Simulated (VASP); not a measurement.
# A VASP study of CoSBr (BEEF-vdW): structure first, properties next, part 4 of 6

Wanted: the relaxed cell of CoSBr and its properties. The cell is invented: it takes the structure of a Materials Project entry for CoSI (space group 8 there), with some of its atoms replaced by other elements, volume scaled by an estimate. It may not be a known or stable phase. The atoms of the start are displaced at random from the sites of a Cm cell.

VASP 6.6.1, plane waves and PAW; the level of theory is named at each step.

So far, gap on the k-mesh (eV): step 2 (rough relaxation of the start cell) 0.684; step 3 (relaxing cell and atoms (BEEF-vdW)) 0.673; step 4 (density, ELF and potential (BEEF-vdW)) 0.673.

## 6. Total and projected DOS (BEEF-vdW)

Level of this step: BEEF-vdW, spin-polarised from a ferromagnetic start (one magnetic atom a cell); plane waves and PAW (Br, Co, S); invented cell (VASP).

Here the states are counted by energy and projected on the atoms. The mesh is finer than in the run before.

Contents of INCAR:

```
SYSTEM = CoSBr
PREC = Accurate
ENCUT = 400
EDIFF = 1E-06
NELM = 100
ISMEAR = -5
SIGMA = 0.05
LREAL = .FALSE.
ALGO = Normal
GGA = BF
LUSE_VDW = .TRUE.
ZAB_VDW = -1.8867
LASPH = .TRUE.
NBANDS = 25
ISPIN = 2
MAGMOM = 0 2 0
LMAXMIX = 4
LORBIT = 11
LWAVE = .FALSE.
LCHARG = .FALSE.
NEDOS = 2001
```

Contents of POSCAR:

```
CoSBr
1.0
    2.9251588996     -1.6909333524     -0.1282729409
    2.9253323408      1.6906083442     -0.1220414468
   -1.6430246001      0.0151012464      6.3325752938
Br Co S
1 1 1
Direct
    0.7461857731      0.7411226816      0.2263676405
    0.9959714826      0.9952470590      0.9769557562
    0.2691667443      0.2711932593      0.7971526033
```

Contents of KPOINTS:

```
Automatic mesh
0
Gamma
10 10 5
0 0 0
```

The projector-augmented-wave data sets are Br, Co and S (PBE family, release 64).

Command:

```bash
$ mpirun -np 1 vasp_std
```

The log of the run:

```text
[... set-up lines as in an earlier step ...]
 entering main loop
       N       E                     dE             d eps       ncg     rms          rms(c)
DAV:   1     0.134215940793E+03    0.13422E+03   -0.77437E+03 25216   0.685E+02
DAV:   2     0.275236847454E+01   -0.13146E+03   -0.12114E+03 28769   0.183E+02
DAV:   3    -0.842042706387E+01   -0.11173E+02   -0.10986E+02 31726   0.597E+01
DAV:   4    -0.862299916599E+01   -0.20257E+00   -0.20230E+00 30215   0.839E+00
DAV:   5    -0.862912625092E+01   -0.61271E-02   -0.61287E-02 35667   0.144E+00    0.144E+01
DAV:   6    -0.136167534496E+02   -0.49876E+01   -0.16431E+01 30614   0.681E+01    0.264E+01
DAV:   7    -0.751508964316E+01    0.61017E+01   -0.97487E+00 30670   0.579E+01    0.775E+00
DAV:   8    -0.771087811702E+01   -0.19579E+00   -0.58619E-01 33671   0.646E+00    0.355E+00
DAV:   9    -0.777017869898E+01   -0.59301E-01   -0.80782E-02 32303   0.257E+00    0.166E+00
DAV:  10    -0.778470585602E+01   -0.14527E-01   -0.41149E-02 28721   0.129E+00    0.746E-01
DAV:  11    -0.778710660870E+01   -0.24008E-02   -0.60538E-03 28552   0.671E-01    0.202E-01
DAV:  12    -0.778795431219E+01   -0.84770E-03   -0.11653E-03 29808   0.280E-01    0.919E-02
DAV:  13    -0.778811719596E+01   -0.16288E-03   -0.30948E-04 29018   0.116E-01    0.533E-02
DAV:  14    -0.778815240297E+01   -0.35207E-04   -0.68372E-05 27682   0.528E-02    0.262E-02
DAV:  15    -0.778816004162E+01   -0.76386E-05   -0.12020E-05 28552   0.283E-02    0.146E-02
DAV:  16    -0.778816264531E+01   -0.26037E-05   -0.27665E-06 28438   0.164E-02    0.426E-03
DAV:  17    -0.778816317566E+01   -0.53035E-06   -0.53456E-07 23958   0.671E-03
   1 F= -.77881632E+01 E0= -.77881632E+01  d E =0.000000E+00  mag=    -0.0001
```

It took 3.8 min on 1 MPI rank of Intel Xeon 6975P-C (Granite Rapids), shared host; peak memory 0.7 GiB.

OUTCAR, selected parts (step 6):

```text
   k-points           NKPTS =    252   k-points in BZ     NKDIM =    252   number of bands    NBANDS=     25

   NELECT =      22.0000    total number of electrons

 E-fermi :   3.5989

 spin component 1
 k-point     1 :       0.0000    0.0000    0.0000
  band No.  band energies     occupation
    ...
      7       2.2996      1.00000
      8       2.3009      1.00000
      9       2.9231      1.00000
     10       2.9261      1.00000
     11       3.5307      1.00000
     12       5.5761      0.00000
     13       5.5796      0.00000
     14       9.1360      0.00000
     15      10.1948      0.00000
     16      12.6882      0.00000
    ...

 k-point     2 :       0.1000    0.0000    0.0000
  band No.  band energies     occupation
    ...
      7       2.0079      1.00000
      8       2.0749      1.00000
      9       2.7514      1.00000
     10       3.0361      1.00000
     11       3.5900      1.00000
     12       5.1797      0.00000
     13       5.4710      0.00000
     14       9.6229      0.00000
     15      10.7422      0.00000
     16      12.2142      0.00000
    ...

Total vdW correction in eV:      3.5547363

  Total       -0.0019991     -0.0039709     -0.0293479      0.0046631     -0.0003145     -0.0071671
  in kB       -0.0517044     -0.1027054     -0.7590666      0.1206090     -0.0081352     -0.1853739
  external PRESSURE =      -0.3044921 kB  Pullay stress =       0.0000000 kB

 POSITION                                       TOTAL-FORCE (eV/Angst)
 -----------------------------------------------------------------------------------
      3.97881     -0.00538      1.24733         0.000940      0.003036     -0.005387
      4.21964      0.01320      5.93743        -0.002580     -0.003163      0.002741
      0.27094      0.01538      4.98041         0.001640      0.000128      0.002646
 -----------------------------------------------------------------------------------
    total drift:                                0.000712     -0.000108     -0.000350

  FREE ENERGIE OF THE ION-ELECTRON SYSTEM (eV)
  ---------------------------------------------------
  free  energy   TOTEN  =        -7.7881631757 eV

  energy  without entropy=       -7.7881631757  energy(sigma->0) =       -7.78816318

Total vdW correction in eV:      3.5547451

 magnetization (x)
# of ion       s       p       d       tot
------------------------------------------
    1       -0.000   0.000   0.000  -0.000
    2        0.000   0.000   0.000   0.000
    3       -0.000  -0.000   0.000  -0.000
--------------------------------------------------
tot         -0.000  -0.000   0.000   0.000

[... 6 parts as in an earlier step ...]

[... 15 further parts left out ...]
```

Numbers from this step:

| Quantity | Value |
| --- | --- |
| irreducible k-points | 252 |
| Fermi energy | 3.599 eV |
| pressure | -0.03045 GPa |
| valence top at k | 0.1, 0, 0 |
| conduction bottom at k | -0.3, 0.3, 0 |
| least direct gap at k | 0.2, 0, 0.2 |
| gap on the k-mesh | 0.6469 eV |
| least direct gap on the k-mesh | 1.043 eV |

The density of states has structure finer than the step of the table below, so its rows give means over 0.5 eV, whole bins alone (the curve runs from -12.0 to 8.63 eV). Peaks (eV: height): total -3.33: 9.06, -0.96: 33.2, -0.81: 22.2, -0.47: 15.4; Co d -0.96: 27.3, -0.81: 19.8, -0.47: 11.8, 1.14: 4.81; Br p -4.77: 2.25, -3.48: 1.83, -3.20: 1.64, -0.56: 1.67; S p -4.77: 1.45, -3.48: 1.46, -3.33: 1.53, -2.36: 2.27.

States under -12.0 eV and over 8.6 eV are left out; sharp levels give spikes narrower than the energy grid, so sums over such rows miss the true count of states; both spin channels agree and are summed. Density of states against energy, zero at the valence-band top; means over each step; values in states/eV/cell:

```csv
energy (eV),total,Co d,Br p,S p
-6.5,0,0,0,0
-6.0,0.365,0.0229,0.111,0.0350
-5.5,1.60,0.0998,0.508,0.148
-5.0,3.34,0.279,0.896,0.472
-4.5,2.01,0.242,0.551,0.280
-4.0,1.42,0.297,0.380,0.191
-3.5,4.90,1.61,1.01,0.825
-3.0,3.32,0.886,0.711,0.638
-2.5,3.47,0.903,0.667,0.769
-2.0,2.74,0.896,0.603,0.466
-1.5,0.728,0.390,0.126,0.0695
-1.0,7.27,5.93,0.257,0.285
-0.5,5.45,3.88,0.558,0.319
0.0,0.967,0.556,0.101,0.134
0.5,0.261,0.155,0.0148,0.0343
1.0,4.30,2.47,0.387,0.570
1.5,3.09,1.51,0.299,0.654
2.0,0.372,0.160,0.0241,0.115
2.5,0,0,0,0
3.0,0,0,0,0
3.5,0,0,0,0
4.0,0,0,0,0
4.5,0,0,0,0
5.0,0.114,0.00126,0.00276,0.00189
5.5,0.449,0.00600,0.0147,0.0105
6.0,0.962,0.0159,0.0401,0.0294
6.5,1.44,0.0246,0.0726,0.0547
7.0,1.89,0.0436,0.0745,0.0608
7.5,2.66,0.0953,0.0962,0.0823
8.0,1.43,0.0908,0.0384,0.0477
```

The gap on this mesh is 0.65 eV. In the top eV of the valence band the largest shares in the PAW spheres are Co d 75 %, Br p 7 % and S p 6 %. The rest lies in smaller channels or between the spheres.

[end of part 4 of 6]

[Lines on the potential files, build, host, timing and source positions are cut from VASP's logs without a mark.]

[Logs are printed without paths, hosts, clocks, repeated set-up lines and the standing remarks that a program may print on its own settings, such as how far it seeks lower states.]

[Hosts, paths, dates, database ids (printed as entryN), source tags and the programs' standing remarks are cut or masked in the printed files.]

[A measured line is paired with the nearest computed mode of its activity, which favours agreement.]

[In band tables of VASP the shares of atoms and orbitals are scaled to a sum of 1 inside the atoms' spheres.]
